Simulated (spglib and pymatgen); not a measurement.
**DyCuPb: a form to analyse**

Space group P6₃/mmc (No. 194); a = b = 4.6075 Å, c = 7.4189 Å, α = β = 90.00°, γ = 120.00°

```csv
atom,site,symmetry,x,y,z
Dy,2a,-3m.,0.0000,0.0000,0.0000
Cu,2d,-6m2,0.6667,0.3333,0.2500
Pb,2c,-6m2,0.3333,0.6667,0.2500
```

Problem. Which lines does a powder of this crystal give with Cu Kα1 radiation (λ = 1.54056 Å)?

Solution. Simulated powder pattern, Cu Kα1, λ = 1.54056 Å (kinematic, ideal powder, no thermal factors, no anomalous dispersion; the 30 strongest lines at most, above 1 %, up to 2θ = 90°):

| 2θ (°) | I/Imax (%) | hkl |
|---|---|---|
| 23.97 | 5.2 | (0002) |
| 25.32 | 29 | (1 0 -1 1) |
| 32.94 | 100 | (1 0 -1 2) |
| 39.07 | 67 | (1 1 -2 0) |
| 42.99 | 7.6 | (1 0 -1 3) |
| 46.36 | 5.4 | (1 1 -2 2) |
| 47.13 | 6.0 | (2 0 -2 1) |
| 49.08 | 12 | (0004) |
| 52.00 | 28 | (2 0 -2 2) |
| 59.48 | 3.1 | (2 0 -2 3) |
| 62.82 | 5.4 | (2 1 -3 1) |
| 64.44 | 31 | (1 1 -2 4) |
| 66.92 | 26 | (2 1 -3 2) |
| 67.26 | 2.2 | (1 0 -1 5) |
| 70.78 | 12 | (3 0 -3 0) |
| 73.49 | 3.6 | (2 1 -3 3) |
| 75.94 | 1.3 | (3 0 -3 2) |
| 80.63 | 1.4 | (2 0 -2 5) |
| 81.41 | 7.6 | (1 0 -1 6) |
| 83.94 | 7.5 | (2 2 -4 0) |
| 89.45 | 2.4 | (3 1 -4 1) |

Coordinates from mp-1077175 of the Materials Project (computed, not measured). (spglib and pymatgen; tolerance 0.01 Å.)
